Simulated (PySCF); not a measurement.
hydroxy(silylmethyl)silane (CH8OSi2), SMILES O[SiH2]C[SiH3]. Atoms are numbered in the order given.

```xyz
12

O      2.5139     0.5363     0.2197
Si     0.8466     0.6489     0.4423
C     -0.1242    -0.6053    -0.5815
Si    -1.9870    -0.6424    -0.2378
H      2.8307     0.8053    -0.6596
H      0.3413     2.0303     0.0987
H      0.6375     0.3776     1.9017
H      0.0220    -0.3950    -1.6639
H      0.2895    -1.6190    -0.3880
H     -2.2480    -0.9886     1.2035
H     -2.6727    -1.6646    -1.1051
H     -2.6007     0.7036    -0.5186
```

Coordinates come from a PBE-D3(BJ)/def2-SVP optimisation. One conformer was computed; it need not be the lowest.

These are PySCF with PBE-D3(BJ)/def2-SVP values and carry that method's errors.

Frequencies are harmonic and unscaled.

| mode | ν (cm⁻¹) | IR (km/mol) | moving atoms (share of kinetic energy) |
|---|---|---|---|
| 1 | 45 | 1.2 | H 43 %, Si 24 %, O 23 %, C 10 % |
| 2 | 111 | 1.1 | H 77 %, C 16 % |
| 3 | 128 | 1.2 | Si 40 %, H 27 %, C 17 %, O 16 % |
| 4 | 198 | 75.8 | H 80 %, Si 13 % |
| 5 | 255 | 42.4 | O 43 %, Si 34 %, H 20 % |
| 6 | 446 | 3.9 | H 96 % |
| 7 | 527 | 4.4 | H 88 %, Si 11 % |
| 8 | 536 | 0.1 | H 60 %, Si 26 %, C 13 % |
| 9 | 677 | 82.0 | H 85 % |
| 10 | 692 | 51.8 | H 41 %, C 39 %, Si 19 % |
| 11 | 739 | 50.9 | C 39 %, H 37 %, Si 22 % |
| 12 | 806 | 187.4 | H 46 %, O 27 %, Si 15 %, C 13 % |
| 13 | 815 | 68.8 | H 57 %, O 21 %, C 12 %, Si 10 % |
| 14 | 869 | 289.1 | H 90 % |
| 15 | 876 | 18.4 | H 76 %, O 15 %, Si 8 % |
| 16 | 906 | 13.6 | H 81 %, Si 15 % |
| 17 | 914 | 49.2 | H 97 % |
| 18 | 918 | 26.1 | H 97 % |
| 19 | 920 | 130.9 | H 85 %, Si 12 % |
| 20 | 988 | 2.2 | H 95 % |
| 21 | 1033 | 146.7 | H 59 %, C 35 % |
| 22 | 1329 | 5.5 | H 92 % |
| 23 | 2131 | 108.7 | H 97 % |
| 24 | 2158 | 84.8 | H 98 % |
| 25 | 2164 | 111.2 | H 96 % |
| 26 | 2168 | 86.1 | H 96 % |
| 27 | 2195 | 115.0 | H 97 % |
| 28 | 2979 | 1.0 | H 95 % |
| 29 | 3045 | 0.4 | H 91 %, C 9 % |
| 30 | 3768 | 73.7 | H 94 % |
